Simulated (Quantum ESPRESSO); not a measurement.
## Electric field gradients in NaInH₈(NF₃)₂

```yaml
crystal:
  lattice:
    - [0.00000, 4.38369, 4.38369]
    - [4.38369, 0.00000, 4.38369]
    - [4.38369, 4.38369, 0.00000]
  atoms:
    - { symbol: Na, position: [0.00000, 0.00000, 0.00000] }
    - { symbol: In, position: [0.50000, 0.50000, 0.50000] }
    - { symbol: H, position: [0.18221, 0.18221, 0.45337] }
    - { symbol: H, position: [0.81779, 0.81779, 0.54663] }
    - { symbol: H, position: [0.81779, 0.54663, 0.81779] }
    - { symbol: H, position: [0.18221, 0.45337, 0.18221] }
    - { symbol: H, position: [0.18221, 0.18221, 0.18221] }
    - { symbol: H, position: [0.81779, 0.81779, 0.81779] }
    - { symbol: H, position: [0.54663, 0.81779, 0.81779] }
    - { symbol: H, position: [0.45337, 0.18221, 0.18221] }
    - { symbol: N, position: [0.25000, 0.25000, 0.25000] }
    - { symbol: N, position: [0.75000, 0.75000, 0.75000] }
    - { symbol: F, position: [0.25826, 0.25826, 0.74174] }
    - { symbol: F, position: [0.74174, 0.74174, 0.25826] }
    - { symbol: F, position: [0.74174, 0.25826, 0.25826] }
    - { symbol: F, position: [0.25826, 0.74174, 0.74174] }
    - { symbol: F, position: [0.25826, 0.74174, 0.25826] }
    - { symbol: F, position: [0.74174, 0.25826, 0.74174] }
```
The cell comes from the Materials Project (a computed structure). It is NaInH8(NF3)2 in Fm-3m; whether this form has been observed was not checked. Stability against distortions was not tested.

Convention: |Vzz| is the largest principal value, η_Q = (Vxx − Vyy)/Vzz, |C_Q| = |eQVzz/h|. Cores are frozen. Against all-electron runs on small test molecules, this scheme's |Vzz| missed by −3 to +1 % on H, −6 to +4 % (−29 % in KF) on F.

Quadrupole moments taken as inputs (sizes, barn, from the tables of PySCF and pymatgen): ²³Na 0.104, ¹¹⁵In 0.77, ²H 0.00286, ¹⁴N 0.0204.

What do the calculations give at each independent site (field gradients by a PBE PAW density (pw.x of a modified build of Quantum ESPRESSO, JTH datasets) with the all-electron reconstruction of Petrilli and co-workers, 30 Ha, k-mesh 5×5×5 through Γ)?


| site | site symmetry | Vzz (10²¹ V/m²) | η_Q | ∣C_Q∣ (MHz) |
|---|---|---|---|---|
| Na (atom 1) | m-3m | 0 | – | 0 (²³Na) |
| In (atom 2) | m-3m | 0 | – | 0 (¹¹⁵In) |
| H (atoms 3, 4, 5, 6, 7, 8, …) | 3m | 3.07 | 0.00 | 0.21 (²H) |
| N (atoms 11, 12) | -43m | 0 | – | 0 (¹⁴N) |
| F (atoms 13, 14, 15, 16, 17, 18) | 4mm | 8.17 | 0.00 | – |
